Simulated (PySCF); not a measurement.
Gas-phase reaction: B₃N₃Cl₃H₃ + 2 H₂BNH₂ = 4 BH₂ + BCl₃.NH₃ + 4 N

Computed with PySCF and rigid-rotor harmonic-oscillator thermochemistry at 1 bar. S°(298 K) at PBE0/def2-TZVP differs from the NASA 1993 table for BH₂ (+14 J/mol/K); whether the harmonic model or the table's entry is off was not settled. † marks an energy on the PBE0/def2-TZVP geometry and frequencies; other levels use their own. CCSD(T) freezes the core. 6-31G* has spherical d functions here. Open shells (unrestricted): BH₂ (multiplicity 2), N (multiplicity 4); the rest are closed-shell singlets. Adducts (BCl₃.NH₃) have no counterpoise correction, and HF, PBE, BLYP, B3LYP and PBE0 lack dispersion. H₂BNH₂, BCl₃.NH₃: computed as isolated molecules; such fragments, hydroxides, amides, oligomers or adducts are transient or little studied in the gas. CCSD(T) isn't extrapolated to the basis-set limit. The harmonic model lacks anharmonicity and excited electronic states, which grow with temperature; levels with a mode under 35 cm⁻¹ are left out. Internal rotation in BCl₃.NH₃ is treated as a harmonic vibration of one conformer, which makes the entropy rough. Soft modes under 120 cm⁻¹ make the harmonic entropy rough for B₃N₃Cl₃H₃.

ΔH° and ΔS° at 298 K: BLYP/def2-TZVP† 3811 kJ, 882 J/K; CCSD(T)/def2-SVP† 3581 kJ, 882 J/K; HF/6-31G* 2453 kJ, 884 J/K; M06-2X/def2-TZVP† 3805 kJ, 882 J/K; PBE/def2-SVP 4030 kJ, 886 J/K.

Question: With the heat capacities included, give log10 K (1 bar) at 500, 1000, 1600, 1800, 2000 K from BLYP/def2-TZVP†, CCSD(T)/def2-SVP†, HF/6-31G*, M06-2X/def2-TZVP†, PBE/def2-SVP.

Answer: 
```tsv
T (K)	BLYP/def2-TZVP†	CCSD(T)/def2-SVP†	HF/6-31G*	M06-2X/def2-TZVP†	PBE/def2-SVP
500	-351.6	-327.6	-209.6	-351.0	-374.3
1000	-151.8	-139.7	-80.6	-151.4	-163.1
1600	-76.9	-69.4	-32.4	-76.7	-84.0
1800	-63.1	-56.4	-23.5	-62.9	-69.3
2000	-52.0	-46.0	-16.4	-51.9	-57.7
```
